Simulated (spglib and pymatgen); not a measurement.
**LiIn₃ in I4/mmm**

Space group I4/mmm (No. 139); a = 4.4760 Å, b = 4.4760 Å, c = 9.1860 Å, α = 90.00°, β = 90.00°, γ = 90.00°

```json
[
 {"atom": "Li", "site": "2a", "symmetry": "4/mmm", "x": "0.0000", "y": "0.0000", "z": "0.0000"},
 {"atom": "In", "site": "4d", "symmetry": "-4m2", "x": "0.0000", "y": "0.5000", "z": "0.2500"},
 {"atom": "In", "site": "2b", "symmetry": "4/mmm", "x": "0.0000", "y": "0.0000", "z": "0.5000"}
]
```

Expand the sites to the full conventional cell.

8 atoms, in fractional coordinates:

| atom | x | y | z |
|---|---|---|---|
| Li | 0.0000 | 0.0000 | 0.0000 |
| Li | 0.5000 | 0.5000 | 0.5000 |
| In | 0.0000 | 0.5000 | 0.2500 |
| In | 0.0000 | 0.5000 | 0.7500 |
| In | 0.5000 | 0.0000 | 0.2500 |
| In | 0.5000 | 0.0000 | 0.7500 |
| In | 0.0000 | 0.0000 | 0.5000 |
| In | 0.5000 | 0.5000 | 0.0000 |

Coordinates from mp-973748 of the Materials Project (computed, not measured). By spglib and pymatgen, symprec 0.01 Å.
